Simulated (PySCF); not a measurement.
Gas-phase reaction: 3 AlCH₃ + 2 C₃H₈ ⇌ 3 AlH(CH₃)₂ + C₃H₄ (propyne)

Method: PySCF energies plus ideal-gas RRHO corrections (1 bar). † marks an energy on the PBE0/def2-TZVP geometry and frequencies; other levels use their own. MP2 freezes the core. 6-31G* has spherical d functions here. All species are closed-shell singlets. B3LYP is the form with VWN-RPA correlation. Methyl groups turn as free rotors in AlH(CH₃)₂. AlCH₃, AlH(CH₃)₂: computed as isolated molecules; such fragments, hydroxides, amides, oligomers or adducts are transient or little studied in the gas. MP2 isn't extrapolated to the basis-set limit; its ΔH°(298 K) is -122.5 kJ in def2-SVP and -161.4 kJ in def2-TZVPP. The harmonic model lacks anharmonicity and excited electronic states, which grow with temperature; levels with a mode under 35 cm⁻¹ are left out. Internal rotation in C₃H₈ is treated as a harmonic vibration of one conformer, which makes the entropy rough.

| level | ΔE electronic, kJ | ΔH°(298 K), kJ | ΔS°(298 K), J/K | ΔG°(2500 K), kJ |
|---|---|---|---|---|
| B3LYP/6-31G* | -19 | -73 | -75 | 52 |
| MP2/def2-TZVPP† | -108 | -161 | -77 | -32 |
| PBE/def2-SVP | -51 | -102 | -76 | 26 |
| PBE0/def2-TZVP | -62 | -116 | -77 | 14 |
| r2SCAN/def2-TZVP† | -125 | -178 | -77 | -49 |
| ωB97X-V/def2-TZVP† | -96 | -150 | -77 | -20 |
ΔH° is lowest at r2SCAN/def2-TZVP† and highest at B3LYP/6-31G*. No reference value is set beside these.
